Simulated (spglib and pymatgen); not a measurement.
```yaml
crystal:
  lattice:
    - [2.06749, -5.21516, 0.00000]
    - [2.06749, 5.21516, 0.00000]
    - [0.00000, 0.00000, 3.84651]
  atoms:
    - { symbol: Y, position: [0.14278, 0.85722, 0.75000] }
    - { symbol: Y, position: [0.85722, 0.14278, 0.25000] }
    - { symbol: Co, position: [0.44679, 0.55321, 0.75000] }
    - { symbol: Co, position: [0.55321, 0.44679, 0.25000] }
```

Question: Compute the reciprocal basis b1, b2, b3 (a_i·b_j = 2π δ_ij).

Answer: rows in 1/Å:
```
 1.5195  -0.6024   0.0000
 1.5195   0.6024   0.0000
 0.0000   0.0000   1.6335
```

Zone volume 2.990 Å⁻³.

Question: Reduce the Γ-centred 12×12×12 Monkhorst–Pack mesh by symmetry and time reversal: how many points are left?

Answer: 301 of 1728.

The structure is the DFT-relaxed one (GGA, GGA+U or r2SCAN) of Materials Project entry mp-8053. By spglib and pymatgen, symprec 0.01 Å.
